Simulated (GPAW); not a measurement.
## Convergence study of the plane-wave cutoff for LiH (I4mm, 2 atoms in the cell)

```xyz
2
Lattice="0.0000 2.0502 2.0502 2.0502 0.0000 2.0502 2.0502 2.0502 0.0000" Properties=species:S:1:pos:R:3 pbc="T T T"
Li     0.0000     0.0000     0.0500
H      2.0502     2.0502     2.0502
```

Method of the run: PBE, GPAW PAW datasets PBE (gpaw-data 1.0.1) (plane waves; GPAW).

Base settings: mode = pw; ecut = 850 eV; xc = PBE; kpts = 5 5 5; mesh shift (steps) = 0 0 0; occupations.name = fermi-dirac; occupations.width = 0.05 eV; nbands = -4; convergence.bands = -2; symmetry.symmorphic = false.

The second cell is the first with its lattice scaled by 0.98.

The mesh stays at the base's, so the ladder's end is converged at best in this setting alone.

Only quantities that move along the ladder and can be compared are tabulated.

The count of work is k-points × plane waves × bands × iterations; it is no time. 

The starting cell has typed, rounded lattice constants, without a prior relaxation at this level. Its lattice was rescaled by up to half a per cent. One atom was moved a little off its site on purpose.

```csv
ecut,free energy less the last step's (meV/atom),energy of the compressed cell less the first (meV/atom),pressure (GPa),gap on the mesh (eV),count of work / last
300 eV,36.24,-1.97,-3.05,3.950,0.051
340 eV,23.72,-1.85,-2.78,3.958,0.064
380 eV,15.43,-2.75,-2.53,3.964,0.080
425 eV,8.97,-2.38,-2.29,3.970,0.096
470 eV,5.47,-2.58,-2.13,3.972,0.11
510 eV,3.47,-2.51,-2.03,3.972,0.13
595 eV,1.35,-2.52,-1.90,3.973,0.15
680 eV,0.51,-2.50,-1.84,3.974,0.20
765 eV,0.18,-2.51,-1.81,3.974,0.24
850 eV,0.07,-2.52,-1.80,3.975,0.26
935 eV,0.02,-2.52,-1.79,3.975,0.31
1020 eV,0.01,-2.52,-1.79,3.975,0.35
1275 eV,0.00,-2.52,-1.79,3.975,0.49
1490 eV,0.00,-2.52,-1.79,3.975,0.61
1700 eV,0.00,-2.52,-1.79,3.975,0.75
2040 eV,0.00,-2.52,-1.79,3.975,1.0
```

Coarsest ecut that holds the energy of the compressed cell less the first within 0.5 meV/atom of the last step, with all finer ones: 380 eV, at 0.080 of the last step's count of work; the step before is off by 0.66 meV/atom.

Coarsest ecut that holds the gap on the mesh within 0.02 eV of the last step, with all finer ones: 340 eV, at 0.064 of the last step's count of work; the step before is off by 0.024 eV.

Coarsest ecut that holds the pressure within 0.1 GPa of the last step, with all finer ones: 680 eV, at 0.20 of the last step's count of work; the step before is off by 0.11 GPa.

The energy difference between the two cells stays within 1 meV/atom of the last step's from 300 eV on, the total only from 680 eV on: much of the error is common to both cells and cancels.

At the lowest cutoff the pressure lies 1.3 GPa under the last step's, the usual sign of Pulay stress in an incomplete plane-wave basis.

Left out of this page: 1 run of the series outside the window shown, repeating another row's setting, or not comparable.
